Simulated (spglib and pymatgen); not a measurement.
## Hf2Sc3Si4 structure problem

Input:

```cif
data_Hf8Sc12Si16
_chemical_formula_sum 'Hf8 Sc12 Si16'
_space_group_name_H-M_alt 'P 1'
_space_group_IT_number 1
_cell_length_a 7.17058
_cell_length_b 7.17058
_cell_length_c 12.99520
_cell_angle_alpha 90.000
_cell_angle_beta 90.000
_cell_angle_gamma 90.000
loop_
_space_group_symop_operation_xyz
  'x, y, z'
loop_
_atom_site_label
_atom_site_type_symbol
_atom_site_fract_x
_atom_site_fract_y
_atom_site_fract_z
_atom_site_occupancy
Hf1 Hf 0.64249 0.49874 0.87566 1
Hf2 Hf 0.00126 0.14249 0.12566 1
Hf3 Hf 0.35751 0.50126 0.37566 1
Hf4 Hf 0.99874 0.85751 0.62566 1
Hf5 Hf 0.14249 0.00126 0.87434 1
Hf6 Hf 0.50126 0.35751 0.62434 1
Hf7 Hf 0.85751 0.99874 0.37434 1
Hf8 Hf 0.49874 0.64249 0.12434 1
Sc1 Sc 0.82319 0.17681 0.75000 1
Sc2 Sc 0.32319 0.32319 0.00000 1
Sc3 Sc 0.17681 0.82319 0.25000 1
Sc4 Sc 0.67681 0.67681 0.50000 1
Sc5 Sc 0.84612 0.49625 0.28482 1
Sc6 Sc 0.00375 0.34612 0.53482 1
Sc7 Sc 0.15388 0.50375 0.78482 1
Sc8 Sc 0.99625 0.65388 0.03482 1
Sc9 Sc 0.34612 0.00375 0.46518 1
Sc10 Sc 0.50375 0.15388 0.21518 1
Sc11 Sc 0.65388 0.99625 0.96518 1
Sc12 Sc 0.49625 0.84612 0.71518 1
Si1 Si 0.70882 0.35589 0.07373 1
Si2 Si 0.14411 0.20882 0.32373 1
Si3 Si 0.29118 0.64411 0.57373 1
Si4 Si 0.85589 0.79118 0.82373 1
Si5 Si 0.20882 0.14411 0.67627 1
Si6 Si 0.64411 0.29118 0.42627 1
Si7 Si 0.79118 0.85589 0.17627 1
Si8 Si 0.35589 0.70882 0.92627 1
Si9 Si 0.80049 0.55189 0.68642 1
Si10 Si 0.94811 0.30049 0.93642 1
Si11 Si 0.19951 0.44811 0.18642 1
Si12 Si 0.05189 0.69951 0.43642 1
Si13 Si 0.30049 0.94811 0.06358 1
Si14 Si 0.44811 0.19951 0.81358 1
Si15 Si 0.69951 0.05189 0.56358 1
Si16 Si 0.55189 0.80049 0.31358 1
```

Problem. What is the symmetry of this crystal? Give space group, standard cell and sites.

Solution. Tetragonal, point group 422, Pearson symbol tP36; the primitive cell holds 36 atoms. Sites, in one of the equivalent choices of origin:

Space group P4₁2₁2 (No. 92); a = 7.171 Å, b = 7.171 Å, c = 12.995 Å, α = 90.00°, β = 90.00°, γ = 90.00°

```
atom  site  symmetry       x       y       z
----  ----  --------  ------  ------  ------
Hf      8b         1  0.0013  0.1425  0.1257
Sc      4a       ..2  0.3232  0.3232  0.0000
Sc      8b         1  0.3461  0.0037  0.4652
Si      8b         1  0.1441  0.2088  0.3237
Si      8b         1  0.1995  0.4481  0.1864
```

Coordinates from mp-1200760 of the Materials Project (computed, not measured). Analysis: spglib and pymatgen, 0.01 Å.
